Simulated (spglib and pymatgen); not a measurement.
## RbGdO2: one structure

A powder of RbGdO2 is trigonal.

Simulated powder pattern, Cu Kα, λ = 1.54184 Å (kinematic, ideal powder, no thermal factors, no anomalous dispersion; the 18 strongest lines at most, above 1 %, up to 2θ = 90°):

```tsv
2θ (°)	I/Imax (%)
13.58	29
27.36	40
29.47	8.1
30.54	83
34.51	100
43.82	6.6
47.56	35
51.60	32
55.73	20
59.38	29
61.15	12
63.56	16
72.78	9.7
74.65	9.3
79.39	7.1
79.99	14
84.05	10
86.19	14
```

### Question
What lattice and cell parameters give these lines?

### Answer
Centring R, a = b = 3.543 Å, c = 19.559 Å, α = β = 90.00°, γ = 120.00°. Lines: 13.58° (0003), 27.36° (0006), 29.47° (1 0 -1 1), 30.54° (0 1 -1 2), 34.51° (1 0 -1 4), 43.82° (1 0 -1 7), 47.56° (0 1 -1 8), 51.60° (1 1 -2 0), 55.73° (1 0 -1 10), 59.38° (1 1 -2 6), 61.15° (2 0 -2 2), 63.56° (0 2 -2 4), 72.78° (2 0 -2 8), 74.65° (0 1 -1 14), 79.39° (0 2 -2 10), 79.99° (1 1 -2 12), 84.05° (1 2 -3 2), 86.19° (2 1 -3 4). The structure behind the pattern has space group R-3m, hexagonal axes (No. 166); the lines alone need not fix it.

The structure is the DFT-relaxed one (GGA, GGA+U or r2SCAN) of Materials Project entry mp-7976. (spglib and pymatgen; tolerance 0.01 Å.)
